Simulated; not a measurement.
System: C₂HN₂ (charge +1, singlet). It need not be the lowest isomer of its formula. 
Structure (B3LYP-D3(BJ)/def2-TZVP minimum search):
```xyz
5

N      0.0000     0.0000    -1.7202
C      0.0000     0.0000    -0.5819
C      0.0000     0.0000     0.7831
N      0.0000     0.0000     1.9386
H      0.0000     0.0000    -2.7359
```
Charge +1, spin multiplicity 1.

Give the harmonic wavenumbers at B3LYP-D3(BJ)/def2-TZVP (finite differences of forces, unscaled).

222, 222, 549, 549, 597, 597, 897, 2281, 2451, 3594 cm⁻¹. Zero-point energy 17.1 kcal/mol.

From these and the geometry, give the ideal-gas thermochemistry at 298.15 K and 1 atm (rigid rotor, harmonic oscillator).

Point group C∞v, rotational symmetry number 1. Rotational constants 4.475, 4.475 GHz. S(trans) 37.83, S(rot) 16.37, S(vib) 6.03, S(elec, spin only) 0.00, S 60.2 cal/(mol K). H(298) - H(0) 3.21 kcal/mol; G - E(el) 2.4 kcal/mol.
